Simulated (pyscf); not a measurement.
H₃Si–NH–SiH₃ + H₃Si–SiH₃ -> H₃Si–N(SiH₃)–SiH₃ + SiH₄, a four-centre exchange (singlet surface; H–N, Si–Si broken, N–Si, H–Si formed). Structures and frequencies: ωB97X-D3(BJ)/def2-SVP in PySCF. Energies in kcal/mol from the separated reactants.

Small-basis levels: PySCF, no dispersion term, spherical d functions. AM1 to PM7: differences of heats of formation from MOPAC, which are fitted to 298 K values and so differ in kind from electronic energies by zero-point and thermal terms. Cost: rough CPU time at the saddle relative to B3LYP/6-31G*, from one job on a shared machine.

```csv
level,barrier,reaction energy,cost
HF/STO-3G,88.0,-5.3,0.04
MP2/6-31G*,47.9,-15.3,0.1
BP86/6-31G*,42.6,-7.6,2
PBE/6-31G*,39.8,-6.9,2
B3LYP/STO-3G,…,-7.7,0.6
B3LYP/LANL2DZ,50.2,-2.2,0.6
PM3,10.3,-24.7,–
PM6,45.0,-31.0,–
PM7,…,-21.1,–
ωB97M-D3(BJ)/def2-TZVP,…,-14.4,–
```

Question: Fill in the missing entries.

Answer: 
- B3LYP/STO-3G, barrier: 60.9
- PM7, barrier: 67.5
- ωB97M-D3(BJ)/def2-TZVP, barrier: 42.0

Against the last row the barrier runs from -31.7 (PM3) to +46.0 kcal/mol (HF/STO-3G). ωB97M-D3(BJ)/def2-TZVP has limits of its own. On the reactant side the descent ends in a complex, 4.9 kcal/mol under the separated species and 46.4 kcal/mol under the saddle at ωB97X-D3(BJ)/def2-TZVP. At the saddle there is also a short Si–Si contact that neither side keeps. One saddle was located; it need not be the lowest between these sides.
